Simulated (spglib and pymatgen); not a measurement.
Simulated powder pattern, Cu Kα1, λ = 1.54056 Å (kinematic, ideal powder, no thermal factors, no anomalous dispersion; the 14 strongest lines at most, above 1 %, up to 2θ = 90°):

| 2θ (°) | I/Imax (%) |
|---|---|
| 29.07 | 11 |
| 32.20 | 100 |
| 33.54 | 36 |
| 35.55 | 55 |
| 37.33 | 29 |
| 39.26 | 29 |
| 41.08 | 13 |
| 41.39 | 35 |
| 41.72 | 14 |
| 42.67 | 12 |
| 56.95 | 17 |
| 58.37 | 18 |
| 62.02 | 20 |
| 68.20 | 14 |

**Question.** Which structure gives this pattern?
A) YbIn2Pt, Cmcm (No. 63), a = 4.4043 Å, b = 10.2994 Å, c = 8.0882 Å, α = β = γ = 90.00°
B) YbIn2Ni, Cmcm (No. 63), a = 4.3589 Å, b = 10.1336 Å, c = 7.7129 Å, α = β = γ = 90.00°
C) YbCdNi4, F-43m (No. 216), a = b = c = 6.9056 Å, α = β = γ = 90.00°
D) YbIn5Co, P4/mmm (No. 123), a = b = 4.5908 Å, c = 7.6075 Å, α = β = γ = 90.00°

**Answer.** B, YbIn2Ni, Cmcm (No. 63), a = 4.3589 Å, b = 10.1336 Å, c = 7.7129 Å, α = β = γ = 90.00°

Other candidates: YbIn5Co, DFT-relaxed, Materials Project mp-20972; YbCdNi4, DFT-relaxed, Materials Project mp-1077738; YbIn2Pt, DFT-relaxed, Materials Project mp-1078504.

Coordinates from mp-21223 of the Materials Project (computed, not measured). By spglib and pymatgen, symprec 0.01 Å.
